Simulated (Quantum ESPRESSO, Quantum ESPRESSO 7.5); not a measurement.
# KSrBr3 (cubic perovskite type): gap and tunnelling decay against the lattice constant

How does squeezing or stretching KSrBr3 (cubic perovskite type) change its quality as a tunnel barrier?

Main program and level: Quantum ESPRESSO 7.5; plane-wave DFT, PBE, GBRV ultrasoft pseudopotentials.

The structure was built from a prototype and need not be the compound's stable phase.

## (1) Set-up

The structure is cubic, space group Pm-3m (No. 221). Conventional cell: a = 5.603 Å, b = 5.603 Å, c = 5.603 Å, α = 90.00°, β = 90.00°, γ = 90.00°. Nearest to K lie 12 Br at 3.96 Å. Br has 2 Sr at 2.80 Å and 4 K at 3.96 Å nearest. Nearest to Sr lie 6 Br at 2.80 Å. Farther neighbours and most contacts between anions are not listed.

## (2) SCF with pw.x, a = 5.603 Å

pwcond needs a cell whose third axis lies along the current and stands perpendicular to the other two.

a0.scf.in reads:

```
&control
  prefix = 'a0.scf'
  outdir = './out'
  pseudo_dir = './pseudo'
  calculation = 'scf'
  tprnfor = .true.
/
&system
  ibrav = 0
  nat = 5
  ntyp = 3
  ecutwfc = 40
  ecutrho = 200
  occupations = 'fixed'
  nbnd = 24
/
&electrons
  conv_thr = 1e-09
  mixing_beta = 0.6
  electron_maxstep = 120
/
ATOMIC_SPECIES
  K   39.0983  k_pbe_v1.4.uspp.F.UPF
  Br  79.9040  br_pbe_v1.4.uspp.F.UPF
  Sr  87.6200  sr_pbe_v1.uspp.F.UPF
CELL_PARAMETERS angstrom
  5.60300000000000 0.00000000000000 0.00000000000000
  0.00000000000000 5.60300000000000 0.00000000000000
  0.00000000000000 0.00000000000000 5.60300000000000
ATOMIC_POSITIONS crystal
  K   0.000000000000 0.000000000000 0.000000000000
  Br  0.500000000000 0.500000000000 0.000000000000
  Sr  0.500000000000 0.500000000000 0.500000000000
  Br  0.500000000000 0.000000000000 0.500000000000
  Br  0.000000000000 0.500000000000 0.500000000000
K_POINTS automatic
  6 6 6 0 0 0
```

The run is started by

```bash
$ OMP_NUM_THREADS=1 mpirun -n 4 pw.x -nk 4 -in a0.scf.in > a0.scf.out
```

The log of the run:

```text
Program PWSCF v.7.5 starts
[citation notice left out]

     Parallel version (MPI & OpenMP), running on       4 processor cores
     Number of MPI processes:                 4
     Threads/MPI process:                     1

     MPI processes distributed on     1 nodes
[...]
Current dimensions of program PWSCF are:
     Max number of different atomic species (ntypx) = 10
     Max number of k-points (npk) =  40000
     Max angular momentum in pseudopotentials (lmaxx) =  4
     Message from routine setup:
     using ibrav=0 with symmetry is DISCOURAGED, use correct ibrav instead

     K-points division:     npool     =       4
     Subspace diagonalization in iterative solution of the eigenvalue problem:
     a serial algorithm will be used

     G-vector sticks info
     --------------------
     sticks:   dense  smooth     PW     G-vecs:    dense   smooth      PW
     Sum        1781    1433    421                56619    40651    6403

     Using Slab Decomposition

     bravais-lattice index     =            0
     lattice parameter (alat)  =      10.5881  a.u.
     unit-cell volume          =    1187.0212 (a.u.)^3
     number of atoms/cell      =            5
     number of atomic types    =            3
     number of electrons       =        40.00
     number of Kohn-Sham states=           24
     kinetic-energy cutoff     =      40.0000  Ry
     charge density cutoff     =     200.0000  Ry
     scf convergence threshold =      1.0E-09
     mixing beta               =       0.6000
     number of iterations used =            8  plain     mixing
     Exchange-correlation= SLA  PW   PBE  PBE
                           (   1   4   3   4   0   0   0)

     celldm(1)=  10.588135  celldm(2)=   0.000000  celldm(3)=   0.000000
     celldm(4)=   0.000000  celldm(5)=   0.000000  celldm(6)=   0.000000

     crystal axes: (cart. coord. in units of alat)
               a(1) = (   1.000000   0.000000   0.000000 )
               a(2) = (   0.000000   1.000000   0.000000 )
               a(3) = (   0.000000   0.000000   1.000000 )

     reciprocal axes: (cart. coord. in units 2 pi/alat)
               b(1) = (  1.000000  0.000000  0.000000 )
               b(2) = (  0.000000  1.000000  0.000000 )
               b(3) = (  0.000000  0.000000  1.000000 )

     PseudoPot. # 1 for K  read from file:
     ./pseudo/k_pbe_v1.4.uspp.F.UPF
     Pseudo is Ultrasoft + core correction, Zval =  9.0
     Generated by new atomic code, or converted to UPF format
     Using radial grid of  841 points,  6 beta functions with:
                l(1) =   0
                l(2) =   0
                l(3) =   1
                l(4) =   1
                l(5) =   2
                l(6) =   2
     Q(r) pseudized with  6 coefficients,  rinner =    1.500   1.500   1.500
                                                       1.500   1.500

     PseudoPot. # 2 for Br read from file:
     ./pseudo/br_pbe_v1.4.uspp.F.UPF
     Pseudo is Ultrasoft + core correction, Zval =  7.0
     Generated by new atomic code, or converted to UPF format
     Using radial grid of  879 points,  6 beta functions with:
                l(1) =   0
                l(2) =   0
                l(3) =   1
                l(4) =   1
                l(5) =   2
                l(6) =   2
     Q(r) pseudized with  8 coefficients,  rinner =    1.100   1.100   1.100
                                                       1.100   1.100

     PseudoPot. # 3 for Sr read from file:
     ./pseudo/sr_pbe_v1.uspp.F.UPF
     Pseudo is Ultrasoft + core correction, Zval = 10.0
     Generated by new atomic code, or converted to UPF format
     Using radial grid of  883 points,  6 beta functions with:
                l(1) =   0
                l(2) =   0
                l(3) =   1
                l(4) =   1
                l(5) =   2
                l(6) =   2
     Q(r) pseudized with  6 coefficients,  rinner =    1.400   1.400   1.400
                                                       1.400   1.400

     atomic species   valence    mass     pseudopotential
     K                 9.00    39.09830     K ( 1.00)
     Br                7.00    79.90400     Br( 1.00)
     Sr               10.00    87.62000     Sr( 1.00)

     48 Sym. Ops., with inversion, found

   Cartesian axes

     site n.     atom                  positions (alat units)
         1        K      tau(   1) = (   0.0000000   0.0000000   0.0000000  )
         2        Br     tau(   2) = (   0.5000000   0.5000000   0.0000000  )
         3        Sr     tau(   3) = (   0.5000000   0.5000000   0.5000000  )
         4        Br     tau(   4) = (   0.5000000   0.0000000   0.5000000  )
         5        Br     tau(   5) = (   0.0000000   0.5000000   0.5000000  )

     number of k points=    20
                       cart. coord. in units 2pi/alat
        k(    1) = (   0.0000000   0.0000000   0.0000000), wk =   0.0092593
        k(    2) = (   0.0000000   0.0000000   0.1666667), wk =   0.0555556
        k(    3) = (   0.0000000   0.0000000   0.3333333), wk =   0.0555556
        k(    4) = (   0.0000000   0.0000000  -0.5000000), wk =   0.0277778
        k(    5) = (   0.0000000   0.1666667   0.1666667), wk =   0.1111111
        k(    6) = (   0.0000000   0.1666667   0.3333333), wk =   0.2222222
        k(    7) = (   0.0000000   0.1666667  -0.5000000), wk =   0.1111111
        k(    8) = (   0.0000000   0.3333333   0.3333333), wk =   0.1111111
        k(    9) = (   0.0000000   0.3333333  -0.5000000), wk =   0.1111111
        k(   10) = (   0.0000000  -0.5000000  -0.5000000), wk =   0.0277778
[...]
k(   20) = (  -0.5000000  -0.5000000  -0.5000000), wk =   0.0092593

     Dense  grid:    56619 G-vectors     FFT dimensions: (  48,  48,  48)

     Smooth grid:    40651 G-vectors     FFT dimensions: (  45,  45,  45)

     Estimated max dynamical RAM per process >      98.11 MB

     Estimated total dynamical RAM >     350.97 MB

     Initial potential from superposition of free atoms

     starting charge      39.4629, renormalised to      40.0000

     negative rho (up, down):  6.418E-02 0.000E+00
     Starting wfcs are   33 randomized atomic wfcs

     total cpu time spent up to now is        1.3 secs

     per-process dynamical memory:    51.9 Mb

     Self-consistent Calculation

     iteration #  1     ecut=    40.00 Ry     beta= 0.60
     Davidson diagonalization with overlap
     ethr =  1.00E-02,  avg # of iterations =  3.6

     Threshold (ethr) on eigenvalues was too large:
     Diagonalizing with lowered threshold

     Davidson diagonalization with overlap
     ethr =  3.43E-04,  avg # of iterations =  5.9

     negative rho (up, down):  6.421E-02 0.000E+00

     total cpu time spent up to now is        2.5 secs

     total energy              =    -268.30731118 Ry
     estimated scf accuracy    <       0.12732233 Ry

     iteration #  2     ecut=    40.00 Ry     beta= 0.60
[...]
negative rho (up, down):  6.498E-02 0.000E+00

[...]
total energy              =    -268.33864369 Ry
     estimated scf accuracy    <       0.00913140 Ry

     iteration #  3     ecut=    40.00 Ry     beta= 0.60
[...]
negative rho (up, down):  6.554E-02 0.000E+00

[...]
total energy              =    -268.34000704 Ry
     estimated scf accuracy    <       0.00099093 Ry

     iteration #  4     ecut=    40.00 Ry     beta= 0.60
[...]
c_bands:  1 eigenvalues not converged
[...]
negative rho (up, down):  6.552E-02 0.000E+00

[...]
total energy              =    -268.34020209 Ry
     estimated scf accuracy    <       0.00005276 Ry

     iteration #  5     ecut=    40.00 Ry     beta= 0.60
[...]
negative rho (up, down):  6.550E-02 0.000E+00

[...]
total energy              =    -268.34022976 Ry
     estimated scf accuracy    <       0.00000375 Ry

     iteration #  6     ecut=    40.00 Ry     beta= 0.60
[...]
negative rho (up, down):  6.549E-02 0.000E+00

[...]
total energy              =    -268.34023144 Ry
     estimated scf accuracy    <       0.00000015 Ry

     iteration #  7     ecut=    40.00 Ry     beta= 0.60
[...]
negative rho (up, down):  6.548E-02 0.000E+00

[...]
total energy              =    -268.34023157 Ry
     estimated scf accuracy    <       0.00000002 Ry

     iteration #  8     ecut=    40.00 Ry     beta= 0.60
[...]
negative rho (up, down):  6.548E-02 0.000E+00

[...]
total energy              =    -268.34023158 Ry
     estimated scf accuracy    <          3.2E-09 Ry

     iteration #  9     ecut=    40.00 Ry     beta= 0.60
[...]
negative rho (up, down):  6.548E-02 0.000E+00

[...]
End of self-consistent calculation

          k = 0.0000 0.0000 0.0000 (  5041 PWs)   bands (ev):

   -30.0552 -26.8043 -12.3286 -12.3286 -12.3286 -10.8398 -10.5469 -10.5469
   -10.2511 -10.2511 -10.2511   0.7837   0.7837   0.7837   1.6238   1.6238
     1.6238   2.0691   2.0691   2.0691   6.2273   7.3825   7.3825   7.3825

          k = 0.0000 0.0000 0.1667 (  5065 PWs)   bands (ev):

   -30.0550 -26.8043 -12.4585 -12.3280 -12.3280 -10.7912 -10.5461 -10.4040
   -10.2511 -10.2511 -10.2405   0.6862   0.8169   0.8169   1.5556   1.5556
     1.5809   1.7045   2.0260   2.0260   6.5370   7.4355   7.6976   7.6976

          k = 0.0000 0.0000 0.3333 (  5105 PWs)   bands (ev):

   -30.0547 -26.8043 -12.6624 -12.3268 -12.3268 -10.7762 -10.5444 -10.2513
   -10.2513 -10.2237 -10.0801   0.4219   0.9155   0.9155   1.1640   1.3693
     1.3693   1.4985   1.9692   1.9692   7.2794   7.5552   8.4659   8.4660

          k = 0.0000 0.0000-0.5000 (  5078 PWs)   bands (ev):

   -30.0545 -26.8042 -12.7473 -12.3262 -12.3262 -10.7783 -10.5436 -10.2510
   -10.2510 -10.2131  -9.9232   0.2377   0.9847   1.0218   1.0218   1.2145
     1.2145   1.4590   1.9506   1.9506   7.6241   8.1417   8.1518   9.0225

          k = 0.0000 0.1667 0.1667 (  5061 PWs)   bands (ev):

   -30.0548 -26.8043 -12.4615 -12.4543 -12.3274 -10.7263 -10.4444 -10.3850
   -10.2511 -10.2372 -10.2368   0.6062   0.8171   0.8488   1.3068   1.5062
     1.6152   1.6623   1.8473   1.9668   6.8022   7.7224   7.7750   7.9402

          k = 0.0000 0.1667 0.3333 (  5079 PWs)   bands (ev):

   -30.0545 -26.8042 -12.6619 -12.4567 -12.3263 -10.7024 -10.4243 -10.2605
   -10.2509 -10.2165 -10.0689   0.3757   0.7916   0.9441   0.9466   1.3369
     1.3541   1.6777   1.8008   1.8820   7.4778   7.8636   8.5114   8.5660

[...]
highest occupied, lowest unoccupied level (ev):     2.2550    6.2273

!    total energy              =    -268.34023158 Ry
     estimated scf accuracy    <          6.2E-10 Ry

     The total energy is the sum of the following terms:
     one-electron contribution =     -65.68229269 Ry
     hartree contribution      =      45.77746114 Ry
     xc contribution           =    -106.13196156 Ry
     ewald contribution        =    -142.30343847 Ry

     convergence has been achieved in   9 iterations

     negative rho (up, down):  6.548E-02 0.000E+00

     Forces acting on atoms (cartesian axes, Ry/au):

     atom    1 type  1   force =     0.00000000    0.00000000    0.00000000
     atom    2 type  2   force =     0.00000000    0.00000000    0.00000000
     atom    3 type  3   force =     0.00000000    0.00000000    0.00000000
     atom    4 type  2   force =     0.00000000    0.00000000    0.00000000
     atom    5 type  2   force =     0.00000000    0.00000000    0.00000000

     Total force =     0.000000     Total SCF correction =     0.000000

[...]
=------------------------------------------------------------------------------=
   JOB DONE.
=------------------------------------------------------------------------------=
```

Elapsed: 9.7 s, on 4 MPI ranks of AMD EPYC 9R45, shared host; peak memory 0.52 GiB.

Numbers from this step:

* free energy: -3650.9548 eV
* valence top, on the run's zero: 2.255 eV
* conduction bottom, on the run's zero: 6.227 eV
* gap by band count: 3.972 eV

(Part 1 of 4 ends here.)

[Logs are printed without paths, hosts, clocks, repeated set-up lines and the standing remarks that a program may print on its own settings, such as how far it seeks lower states.]

[Hosts, paths, dates, database ids (printed as entryN), source tags and the programs' standing remarks are cut or masked in the printed files.]

[Maps of the electrostatic potential energy from the unnamed code leave out the sawtooth potential of an applied field or a dipole correction, so their vacuum need not be flat; planar profiles and work functions include it.]
